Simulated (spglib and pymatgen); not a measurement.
Space group P-62m (No. 189); a = b = 11.918 Å, c = 3.607 Å, α = β = 90.00°, γ = 120.00°

| atom | site | symmetry | x | y | z |
|---|---|---|---|---|---|
| Nb | 3g | m2m | 0.1761 | 0.1761 | 0.5000 |
| Nb | 2c | -6.. | 0.3333 | 0.6667 | 0.0000 |
| Nb | 3f | m2m | 0.0000 | 0.4477 | 0.0000 |
| Co | 3g | m2m | 0.7242 | 0.7242 | 0.5000 |
| Co | 6j | m.. | 0.1787 | 0.3706 | 0.0000 |
| Co | 6k | m.. | 0.1291 | 0.6460 | 0.5000 |
| Co | 1a | -62m | 0.0000 | 0.0000 | 0.0000 |
| P | 3f | m2m | 0.0000 | 0.1759 | 0.0000 |
| P | 6k | m.. | 0.1718 | 0.4839 | 0.5000 |
| P | 3f | m2m | 0.0000 | 0.6503 | 0.0000 |

Primitive lattice vectors (Å):
```
11.9182   0.0000   0.0000
-5.9591  10.3215   0.0000
 0.0000   0.0000   3.6072
```

Give the reciprocal lattice vectors (with 2π) and the volume of the Brillouin zone.

rows in 1/Å:
```
0.5272  0.3044  0.0000
0.0000  0.6087  0.0000
0.0000  0.0000  1.7418
```

Zone volume 0.5590 Å⁻³.

How many irreducible k-points remain of a Γ-centred 4×4×10 mesh, with time reversal?

24 of 160.

Structure: Materials Project mp-1200248, relaxed with DFT. (spglib and pymatgen; tolerance 0.01 Å.)
